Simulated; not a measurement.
# Unnamed-code run on LiLaO₂ (P1, 8 atoms in the cell): self-consistent single point

Computed with LDA (PW92), default PAW files made with PBE (plane waves; the unnamed code).

Input:

Input for the unnamed code:
```yaml
# LiLaO2
crystal:
  lattice:
    - [-2.570909, 2.570909, 5.066475]
    - [2.570909, -2.570909, 5.066475]
    - [2.570909, 2.570909, -5.066475]
  atoms:
    - { symbol: Li, position_ang: [0.051896, 2.577742, 2.616095] }
    - { symbol: Li, position_ang: [-0.059493, -0.060141, -0.003167] }
    - { symbol: La, position_ang: [2.661631, 0.053650, 2.484751] }
    - { symbol: La, position_ang: [-0.082233, 0.103854, 5.031101] }
    - { symbol: O, position_ang: [1.203676, 1.271060, -1.216618] }
    - { symbol: O, position_ang: [1.266494, 1.171931, 3.735162] }
    - { symbol: O, position_ang: [3.881288, 1.338366, 1.287528] }
    - { symbol: O, position_ang: [-1.210536, 1.256262, 6.331052] }
basis:
  ecutwfc: 420.0
kpoints:
  mp_grid: { grid: [6, 6, 7], shift: [0.5, 0.5, 0.5] }
hamiltonian:
  xc: lda
  pseudopotentials: { kind: paw }
scf:
  occupations: { method: gaussian, width: 0.1 }
output:
  forces: true
  eigenvalues: true
  stress: true
```

The program printed (abridged):

```
WARN dft: RAYON_NUM_THREADS=1 ignored (pool sized by the plan → 1); use --threads N
Pseudopotentials: kind: paw
Pseudopotential: Li, paw, valence charge 3
Pseudopotential: La, paw, valence charge 11
Pseudopotential: O, paw, valence charge 6
Crystal: 8 atoms, lattice volume = 133.949 Å³
Basis set: ecut = 420 eV, 2617 PW (Γ)
Bands: 34, of which v1, the nominal top of the filled ones, is band 26 counted from 1 (25 counted from 0)
Symmetry: 1 space group operations
Space group: P1 (ITA 1), of the structure as read, at distance tolerance 5.1e-5 Å
k-points: 126 of 252 (time reversal used)
PAW frozen core: La, regenerated for the run's functional, and the local potential with it
PAW frozen core: O, regenerated for the run's functional, and the local potential with it
Initial density: superposition of atomic densities (neutral atoms: chi_scale 0, normalization atom), corrected by the library's trained network
Initial wavefunctions: pseudopotential atomic-orbital guess
Eigensolver: davidson
Functional: x = slater, c = lda
SCF iter   1: F=—  HF=-14786.525135 eV  |F-HF|=—  |Δ(HF+E_count)|=         —  Δρ=1.18e-2  dr2=1.83e-1  ethr=1.77e-3  ⟨swp⟩=6.8  Hψ=20393  notcnv=0
all-band conjugate gradients solve this SCF's bands
preconditioner: auto → Resta (q_TF=auto, 2.330 Å⁻¹)
SCF iter   2: F=—  HF=-14786.482912 eV  |F-HF|=—  |Δ(HF+E_count)|=   4.22e-2  Δρ=5.30e-3  dr2=2.64e-2  ethr=3.53e-4  ⟨swp⟩=2.9  Hψ=8576  notcnv=0  defer=502
SCF iter   3: F=—  HF=-14786.476167 eV  |F-HF|=—  |Δ(HF+E_count)|=   6.74e-3  Δρ=1.88e-3  dr2=5.59e-3  ethr=5.07e-5  ⟨swp⟩=2.0  Hψ=6803  notcnv=0  defer=502
SCF iter   4: F=—  HF=-14786.474347 eV  |F-HF|=—  |Δ(HF+E_count)|=   1.82e-3  Δρ=5.80e-4  dr2=5.84e-4  ethr=1.08e-5  ⟨swp⟩=2.1  Hψ=6824  notcnv=0  defer=502
SCF iter   5: F=—  HF=-14786.474255 eV  |F-HF|=—  |Δ(HF+E_count)|=   9.21e-5  Δρ=4.55e-4  dr2=2.57e-4  ethr=1.12e-6  ⟨swp⟩=2.0  Hψ=5294  notcnv=0  defer=502
SCF iter   6: F=—  HF=-14786.474205 eV  |F-HF|=—  |Δ(HF+E_count)|=   4.97e-5  Δρ=6.30e-5  dr2=4.99e-6  ethr=4.94e-7  ⟨swp⟩=2.0  Hψ=5294  notcnv=0  defer=502
SCF iter   7: F=—  HF=-14786.474320 eV  |F-HF|=—  |Δ(HF+E_count)|=   1.14e-4  Δρ=1.70e-5  dr2=3.47e-7  ethr=9.60e-9  ⟨swp⟩=2.9  Hψ=8045  notcnv=0  defer=502
SCF iter   8: F=—  HF=-14786.474320 eV  |F-HF|=—  |Δ(HF+E_count)|=   1.20e-7  Δρ=1.13e-5  dr2=1.53e-7  ethr=1.92e-10  ⟨swp⟩=13.4  Hψ=24147  notcnv=0
SCF iter   9: F=-14786.474320 eV  HF=-14786.474320 eV  |F-HF|=1.13e-10  |Δ(HF+E_count)|=   2.48e-8  Δρ=3.04e-6  dr2=1.09e-8  ethr=1.92e-10  ⟨swp⟩=4.0  Hψ=12608  notcnv=0
SCF 1 converged in 9 iterations: F = -14786.474320 eV  dr2 = 1.09e-8
SCF converged after 9 iterations
Free energy (F): -14786.474320 eV
Harris-Foulkes:  -14786.474320 eV  (|F-HF|=1.13e-10)
Internal energy: -14786.474320 eV  (E = F + TS)
E sigma→0 (E₀):  -14786.474320 eV
Fermi energy:    6.767332 eV
--- Per-component energies (eV) ---
  E_band       = -326.400395
  E_kinetic    = 1138.281575
  E_local      = -2788.862566  (includes V_loc(G=0)·N_el)
  E_nonlocal   = 334.443719
  E_hartree    = 998.409948
  E_xc         = -593.037254
  E_vxc        = -702.044045  (∫ρ·V_xc dr)
  E_paw        = -11114.650258  (= ΣΔE_a)
  E_vpaw       = -305.047623  (= ΣTr[D̂ρ^β])
  E_aug_tail   = 0.009957  (compensation charges beyond the density's cutoff)
  E_ewald      = -2762.102560
  E_core_change = 1.033119  (= ΣΔE_core)
  E_smearing   = -0.000000  (= −TS)
  E_closure    = -0.000000  (closes the sum)
  Σ components = -14786.474320   (vs F -14786.474320, Δ=0.00e0)
--- Forces (eV/Å), atoms counted from 1 ---
  atom   1  Li    -0.08705076    -0.05322932    -0.22432620
  atom   2  Li     0.17898415     0.43605958    -0.07373190
  atom   3  La    -0.41363185    -0.64368653     0.17197508
  atom   4  La     0.96540923    -2.18915360    -0.07721063
  atom   5  O      0.24690723    -1.18883559     0.00774061
  atom   6  O      0.16478683     2.09793474    -0.05919060
  atom   7  O      1.05825935     0.54944154    -0.65686027
  atom   8  O     -2.11370188     0.99141455     0.91163167
  max |Σ_I F_I| component: 5.46e-5 eV/Å
--- Stress (GPa, compression-positive) ---
        2.252852       0.607390      -3.269517
        0.607390       2.049776       1.441317
       -3.269517       1.441317       5.146804
  P = ⅓ Tr σ = 3.1498 GPa (31.498 kbar)
  The stress holds the Pulay correction. Without it, at fixed plane waves, as pw.x and ABINIT print it: P = 2.6606 GPa
--- Band table (eV; the first three rows and the last of 126) ---
  k-point 0: bands = ["-37.6384", "-37.5320", "-24.1571", "-23.8580", "-12.2303", "-11.7523", "-11.5318", "-10.0296", "-8.2331", "-8.0177", "-7.5377", "-6.2367", "-5.7184", "-5.5604", "2.7137", "2.8921", "3.2724", "3.3175", "3.6437", "3.7075", [...]
  k-point 1: bands = ["-37.6384", "-37.5320", "-24.1043", "-23.9117", "-12.2517", "-11.6995", "-11.4347", "-10.3883", "-8.1706", "-7.8380", "-7.2821", "-6.4068", "-5.7849", "-5.6568", "2.7605", "2.9600", "3.1857", "3.3943", "3.6513", "3.7458", [...]
  k-point 2: bands = ["-37.6384", "-37.5320", "-24.0323", "-23.9839", "-12.2749", "-11.6919", "-11.2229", "-10.7328", "-8.1315", "-7.7677", "-6.8876", "-6.6578", "-5.8381", "-5.7519", "2.8977", "2.9934", "3.2883", "3.5295", "3.6845", "3.8209", [...]
  k-point 125: bands = ["-37.6384", "-37.5320", "-24.1099", "-23.9069", "-12.0914", "-11.8399", "-11.5131", "-10.3300", "-8.1867", "-7.7523", "-7.3697", "-6.1948", "-5.9329", "-5.6788", "2.6396", "2.8698", "3.1481", "3.4067", "3.6363", "3.7503", [...]
```

The run converged in 9 iterations.

The starting cell was generated: these elements placed on a structure prototype, without a prior relaxation; it need not be a known phase or ordering of this composition. Its atoms were displaced at random. With a pressure of about 3 GPa the cell is away from its equilibrium volume at this level. Forces in this geometry exceed 1 eV/Å. The unnamed code's pressure includes its estimate of the finite-basis (Pulay) stress. The shifted mesh does not hold Γ, so a gap read on it misses any band edge there.

Cost on one core of a shared machine: roughly 60 s.
